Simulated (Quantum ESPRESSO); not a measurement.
## Electric field gradients in BaSr(HI)2 (changed cell)

```
BaSrH2I2
1.0
    4.45162     0.00000     0.00000
    0.00000     4.45162     0.00000
    0.00000     0.00000     9.22795
Ba Sr H I
1 1 2 2
Cartesian
  0.00000   2.22581   1.38372
  2.22581   0.00000   7.86137
  2.22581   2.22581  -0.07932
  0.00000   0.00000  -0.07932
  0.00000   2.22581   6.38260
  2.22581   0.00000   2.98685
```
The cell was made here from a computed Materials Project entry: one of 2 Sr replaced by Ba, cell and atoms relaxed (PBE without dispersion, pw.x of a modified build of Quantum ESPRESSO, symmetry kept). The parent is SrHI in P4/nmm; whether this form has been observed was not checked. The swapped cell is a model, not a known phase. Stability against distortions was not tested. The layers lie 3.4 Å apart; this gap hangs on dispersion, and neither it nor the stacking was checked against the measured crystal.

Computed: field gradients by the PAW reconstruction of the field gradient on a scalar-relativistic PBE ground state (Quantum ESPRESSO, JTH datasets), 30 Ha, k-mesh 5×5×3 through Γ.

| site | site symmetry | Vzz (10²¹ V/m²) | η_Q | ∣C_Q∣ (MHz) |
|---|---|---|---|---|
| Ba (atom 1) | 4mm | 4.79 | 0.00 | 28.4 (¹³⁷Ba) |
| Sr (atom 2) | 4mm | 3.75 | 0.00 | 27.6 (⁸⁷Sr) |
| H (atoms 3, 4) | 2mm | under 0.2 | – | under 0.013 (²H) |
| I1 (atom 5) | 4mm | -5.78 | 0.00 | 97.3 (¹²⁷I) |
| I2 (atom 6) | 4mm | under 0.2 | – | under 3.3 (¹²⁷I) |

Quadrupole moments taken as inputs (sizes, barn, from the tables of PySCF and pymatgen): ¹³⁷Ba 0.245, ⁸⁷Sr 0.305, ²H 0.00286, ¹²⁷I 0.696.

Convention: |Vzz| is the largest principal value, η_Q = (Vxx − Vyy)/Vzz, |C_Q| = |eQVzz/h|. Cores are frozen. Ba, Sr, I had no test against all-electron runs. Spin–orbit coupling is left out, a limit on Ba, I.
